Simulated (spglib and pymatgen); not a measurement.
```yaml
crystal:
  lattice:
    - [4.36361, 2.51933, 5.49538]
    - [-4.36361, 2.51933, 5.49538]
    - [0.00000, -5.03866, 5.49538]
  atoms:
    - { symbol: Ce, position: [0.00000, 0.00000, 0.00000] }
    - { symbol: Ce, position: [0.79517, 0.79517, 0.79517] }
    - { symbol: Ce, position: [0.20483, 0.20483, 0.20483] }
    - { symbol: Ce, position: [0.16599, 0.39037, 0.66333] }
    - { symbol: Ce, position: [0.83401, 0.60963, 0.33667] }
    - { symbol: Ce, position: [0.66333, 0.16599, 0.39037] }
    - { symbol: Ce, position: [0.33667, 0.83401, 0.60963] }
    - { symbol: Ce, position: [0.39037, 0.66333, 0.16599] }
    - { symbol: Ce, position: [0.60963, 0.33667, 0.83401] }
    - { symbol: Rh, position: [0.95359, 0.16639, 0.59090] }
    - { symbol: Rh, position: [0.04641, 0.83361, 0.40910] }
    - { symbol: Rh, position: [0.59090, 0.95359, 0.16639] }
    - { symbol: Rh, position: [0.40910, 0.04641, 0.83361] }
    - { symbol: Rh, position: [0.16639, 0.59090, 0.95359] }
    - { symbol: Rh, position: [0.83361, 0.40910, 0.04641] }
```

### Question
Write the same structure as an XYZ file.

### Answer

```xyz
15
Lattice="4.3636 2.5193 5.4954 -4.3636 2.5193 5.4954 0.0000 -5.0387 5.4954" Properties=species:S:1:pos:R:3 pbc="T T T"
Ce     4.3636     2.5193     5.4954
Ce     0.0000     0.0000    13.1093
Ce     0.0000     0.0000     3.3768
Ce    -0.9791    -1.9406     6.7027
Ce     0.9791     1.9406     9.7835
Ce     2.1702     0.1224     6.7027
Ce    -2.1702    -0.1224     9.7835
Ce    -1.1911     1.8183     6.7027
Ce     1.1911    -1.8183     9.7835
Rh     3.4350    -0.1557     9.4019
Rh    -3.4350     0.1557     7.0842
Rh    -1.5826     3.0527     9.4019
Rh     1.5826    -3.0527     7.0842
Rh    -1.8524    -2.8970     9.4019
Rh     1.8524     2.8970     7.0842
```

The structure is the DFT-relaxed one (GGA, GGA+U or r2SCAN) of Materials Project entry mp-1103692. By spglib and pymatgen, symprec 0.01 Å.
